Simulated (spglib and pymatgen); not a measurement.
```cif
data_Cr4Dy4O16
_chemical_formula_sum 'Dy4 Cr4 O16'
_space_group_name_H-M_alt 'I41/amd :1'
_space_group_IT_number 141
_space_group_name_Hall 'I 4bw 2bw -1bw'
_cell_length_a 7.10663
_cell_length_b 7.10663
_cell_length_c 6.24392
_cell_angle_alpha 90.000
_cell_angle_beta 90.000
_cell_angle_gamma 90.000
loop_
_atom_site_label
_atom_site_type_symbol
_atom_site_symmetry_multiplicity
_atom_site_Wyckoff_symbol
_atom_site_fract_x
_atom_site_fract_y
_atom_site_fract_z
_atom_site_occupancy
Dy1 Dy 4 a 0.00000 0.00000 0.00000 1
Cr1 Cr 4 b 0.00000 0.00000 0.50000 1
O1 O 16 h 0.31625 0.00000 0.07611 1
```

Task: Describe the stacking of atomic layers parallel to (001) and the surface mesh of an ideal cut.

Result: Surface mesh 7.107 Å × 7.107 Å, angle 90.0°, area 50.50 Å². The stacking repeats (up to a lateral shift) every 3.122 Å. Layers (atoms within 0.1 Å grouped), per mesh:

| layer | height (Å) | atoms | gap to next (Å) |
|---|---|---|---|
| 1 | 0.00 | O2 | 0.48 |
| 2 | 0.48 | Cr Dy | 0.48 |
| 3 | 0.95 | O2 | 0.61 |
| 4 | 1.56 | O2 | 0.48 |
| 5 | 2.04 | Cr Dy | 0.48 |
| 6 | 2.51 | O2 | 0.61 |

Structure: Materials Project mp-18754, relaxed with DFT. Analysis: spglib and pymatgen, 0.01 Å.
